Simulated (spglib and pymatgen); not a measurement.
## La(Tl₃Te₂)₃ structure problem

```
CELL_PARAMETERS angstrom
     -4.51925     4.51925     6.73664
      4.51925    -4.51925     6.73664
      4.51925     4.51925    -6.73664
ATOMIC_POSITIONS crystal
  La 0.00000 0.00000 0.00000
  Tl 0.80272 0.00716 0.49254
  Tl 0.19728 0.99284 0.50746
  Tl 0.00716 0.51462 0.20444
  Tl 0.99284 0.48538 0.79556
  Tl 0.51462 0.31018 0.50746
  Tl 0.48538 0.68982 0.49254
  Tl 0.31018 0.80272 0.79556
  Tl 0.68982 0.19728 0.20444
  Tl 0.50000 0.50000 0.00000
  Te 0.84677 0.67192 0.51869
  Te 0.15323 0.32808 0.48131
  Te 0.67192 0.15323 0.82515
  Te 0.32808 0.84677 0.17485
  Te 0.76063 0.76063 0.00000
  Te 0.23937 0.23937 0.00000
```

### Question
Give the reciprocal lattice vectors (with 2π) and the volume of the Brillouin zone.

### Answer
rows in 1/Å:
```
0.0000  0.6952  0.4663
0.6952  0.0000  0.4663
0.6952  0.6952  0.0000
```

Zone volume 0.4507 Å⁻³.

### Question
Reduce the Γ-centred 7×7×7 Monkhorst–Pack mesh by symmetry and time reversal: how many points are left?

### Answer
52 of 343.

### Question
Which high-symmetry points and path would a band plot use?

### Answer
Several could match; the one computed here: the path of Hinuma et al. (seekpath, lattice type tI2): Γ–X, X–P, P–N, N–Γ, Γ–M, M–S, S_0–Γ, X–R, G–M.

```csv
point,k1,k2,k3
Γ,0.0000,0.0000,0.0000
X,0.0000,0.0000,0.5000
P,0.2500,0.2500,0.2500
N,0.0000,0.5000,0.0000
M,0.5000,0.5000,-0.5000
S,0.3625,0.6375,-0.3625
S_0,-0.3625,0.3625,0.3625
R,-0.2250,0.2250,0.5000
G,0.5000,0.5000,-0.2250
```

The structure is the DFT-relaxed one (GGA, GGA+U or r2SCAN) of Materials Project entry mp-1223306. By spglib and pymatgen, symprec 0.01 Å.
